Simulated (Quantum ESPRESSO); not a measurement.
Field gradients of Rb$_{2}$YTlBr$_{6}$ from the PAW reconstruction of the field gradient on a scalar-relativistic PBE ground state (a modified build of Quantum ESPRESSO, JTH datasets). The input of pw.x:

```
&CONTROL
  calculation = 'scf'
  prefix = 'x'
  pseudo_dir = './pseudo'
  outdir = './out'
  tprnfor = .true.
/
&SYSTEM
  ibrav = 0
  nat = 10
  ntyp = 4
  ecutwfc = 40
  ecutrho = 160
  occupations = 'fixed'
  nbnd = 46
/
&ELECTRONS
  conv_thr = 1e-11
/
ATOMIC_SPECIES
Rb 85.468 Rb.GGA_PBE-JTH.UPF
Y 88.906 Y.GGA_PBE-JTH.UPF
Tl 204.380 Tl.GGA_PBE-JTH.UPF
Br 79.904 Br.GGA_PBE-JTH.UPF
CELL_PARAMETERS angstrom
    0.000000000000     5.993270000000     5.993270000000
    5.993270000000     0.000000000000     5.993270000000
    5.993270000000     5.993270000000     0.000000000000
ATOMIC_POSITIONS crystal
Rb     0.750000000000     0.750000000000     0.750000000000
Rb     0.250000000000     0.250000000000     0.250000000000
Y      0.000000000000     0.000000000000     0.000000000000
Tl     0.500000000000     0.500000000000     0.500000000000
Br     0.766640000000     0.233360000000     0.233360000000
Br     0.233360000000     0.766640000000     0.766640000000
Br     0.233360000000     0.766640000000     0.233360000000
Br     0.766640000000     0.233360000000     0.766640000000
Br     0.233360000000     0.233360000000     0.766640000000
Br     0.766640000000     0.766640000000     0.233360000000
K_POINTS automatic
4 4 4 0 0 0
```
The geometry is a computed Materials Project entry, not a measured one. It is Rb2YTlBr6 in Fm-3m; whether this form has been observed was not checked. Stability against distortions was not tested. The run has no spin polarisation.

Vzz is the sum of three terms, each taken along its main axis: the smooth valence density, the ions (nucleus and frozen core) with the augmentation charges of all other spheres, and the all-electron minus smooth density in the atom's own sphere. The split hangs on the datasets.  Cores are frozen. Against all-electron runs on small test molecules, this scheme's |Vzz| missed by −5 % on Br.

```json
[
 {"site": "Br (atoms 5, 6, 7, 8, 9, 10)", "smooth valence density": "-0.156", "ions and other spheres": "0.183", "own sphere": "___", "Vzz (a.u.)": "___"}
]
```

Problem. Some entries are withheld; supply them.

Solution. 
- Br (atoms 5, 6, 7, 8, 9, 10), own sphere: 1.041
- Br (atoms 5, 6, 7, 8, 9, 10), Vzz (a.u.): 1.069
